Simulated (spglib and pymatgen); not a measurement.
# Nd3TaO7: one structure

Space group Cmcm (No. 63); a = 10.967 Å, b = 7.500 Å, c = 7.675 Å, α = 90.00°, β = 90.00°, γ = 90.00°

| atom | site | symmetry | x | y | z |
|---|---|---|---|---|---|
| Nd | 4a | 2/m.. | 0.0000 | 0.0000 | 0.0000 |
| Nd | 8g | ..m | 0.2267 | 0.2958 | 0.2500 |
| Ta | 4b | 2/m.. | 0.0000 | 0.5000 | 0.0000 |
| O | 4c | m2m | 0.0000 | 0.4308 | 0.2500 |
| O | 16h | 1 | 0.3738 | 0.1873 | 0.0347 |
| O | 8g | ..m | 0.1311 | 0.0230 | 0.2500 |

### Question
Which reflections appear in the electron diffraction pattern down [110]?

### Answer
one of each Friedel pair, out to 0.55 1/Å (kinematic intensities, thin crystal, no double diffraction; above 0.5 % of the strongest):

| hkl | g (1/Å) | d (Å) | I (%) |
|---|---|---|---|
| 1 -1 1 | 0.208 | 4.819 | 1.1 |
| 1 -1 -1 | 0.208 | 4.819 | 1.1 |
| 2 -2 0 | 0.323 | 3.096 | 100 |
| 2 -2 1 | 0.348 | 2.871 | 5.0 |
| 2 -2 -1 | 0.348 | 2.871 | 5.0 |
| 1 -1 3 | 0.423 | 2.364 | 2.6 |
| 1 -1 -3 | 0.423 | 2.364 | 2.6 |
| 3 -3 0 | 0.485 | 2.064 | 9.7 |
| 3 -3 1 | 0.502 | 1.993 | 1.1 |
| 3 -3 -1 | 0.502 | 1.993 | 1.1 |
| 2 -2 3 | 0.507 | 1.972 | 2.6 |
| 2 -2 -3 | 0.507 | 1.972 | 2.6 |
| 004 | 0.521 | 1.919 | 91 |
| 3 -3 2 | 0.550 | 1.818 | 0.7 |
| 3 -3 -2 | 0.550 | 1.818 | 0.7 |

The structure is the DFT-relaxed one (GGA, GGA+U or r2SCAN) of Materials Project entry mp-1192039. (spglib and pymatgen; tolerance 0.01 Å.)
